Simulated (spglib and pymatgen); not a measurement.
Simulated powder pattern, Fe Kα, λ = 1.93735 Å (kinematic, ideal powder, no thermal factors, no anomalous dispersion; the 14 strongest lines at most, above 1 %, up to 2θ = 90°):

```
2θ (°)  I/Imax (%)
------  ----------
25.17           20
25.32           55
41.29           36
41.68           17
41.98          100
49.06           52
49.32           67
50.01           38
50.09           20
75.76           20
76.29           19
77.16           12
81.11           16
81.43           13
```

Question: Pick the candidate that matches the pattern.
A) ErMnAl, Imma (No. 74), a = 5.4454 Å, b = 5.4943 Å, c = 7.5649 Å, α = β = γ = 90.00°
B) ZrMnAl, Amm2 (No. 38), a = 8.4543 Å, b = 5.2488 Å, c = 8.8513 Å, α = β = γ = 90.00°
C) LaErAl4, F-43m (No. 216), a = b = c = 7.9935 Å, α = β = γ = 90.00°
D) ErMn2O5, Pbam (No. 55), a = 7.1749 Å, b = 8.4273 Å, c = 5.6677 Å, α = β = γ = 90.00°

Answer: A, ErMnAl, Imma (No. 74), a = 5.4454 Å, b = 5.4943 Å, c = 7.5649 Å, α = β = γ = 90.00°

Other candidates: ErMn2O5, DFT-relaxed, Materials Project mp-19345; LaErAl4, DFT-relaxed, Materials Project mp-1222875; ZrMnAl, DFT-relaxed, Materials Project mp-1215277.

The structure is the DFT-relaxed one (GGA, GGA+U or r2SCAN) of Materials Project entry mp-1225461. (spglib and pymatgen; tolerance 0.01 Å.)
